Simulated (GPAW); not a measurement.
Band structure of BiSb (P1, 2 atoms in the cell).

```yaml
crystal:
  lattice:
    - [2.22629, 1.28535, 3.97515]
    - [-2.22629, 1.28535, 3.97515]
    - [0.00000, -2.57070, 3.97515]
  atoms:
    - { symbol: Sb, position: [0.75034, 0.79988, 0.77507] }
    - { symbol: Bi, position: [0.24965, 0.20011, 0.22492] }
```

Computed with LDA (Perdew-Wang 92), GPAW PAW datasets LDA (gpaw-data 1.0.1) (plane waves; GPAW 25.7.0).

Settings: mode = pw; ecut = 550 eV; xc = LDA; kpts = 6 6 6; mesh shift (steps) = 0 0 0; occupations.name = methfessel-paxton; occupations.width = 0.272 eV; occupations.order = 0; nbands = -8; convergence.density = 1e-05 e/electron; convergence.energy = 1e-05 eV/electron; symmetry.symmorphic = false; symmetry.tolerance = 0.0005; maxiter = 150.

The starting cell comes from a database of computed structures (which also holds hypothetical and non-ambient phases and stackings), without a prior relaxation at this level. Its atoms were displaced at random from the sites of space group no. 160. Spin-orbit coupling is off. The run gives no clean gap (levels at the Fermi energy touch, overlap or are partly filled at this smearing), which alone does not show that the compound is a metal.

Levels in eV from the Fermi level, bands 12 to 19:
```csv
point,12,13,14,15,16,17,18,19
Γ,-6.14,-1.97,-1.46,-1.15,1.38,1.99,3.19,5.56
L,-9.67,-2.06,-1.89,-0.68,0.01,1.39,1.47,7.38
Z,-8.52,-1.80,-1.24,-0.64,0.21,1.40,1.48,6.33
F,-8.56,-4.61,-3.19,-2.95,1.39,5.08,5.85,6.44
P1,-8.81,-4.58,-2.78,-2.29,1.90,3.69,5.06,5.58
P,-9.15,-4.54,-2.74,-2.25,2.34,3.48,4.75,6.05
```

No band crosses the Fermi level by more than 0.03 eV along this path.
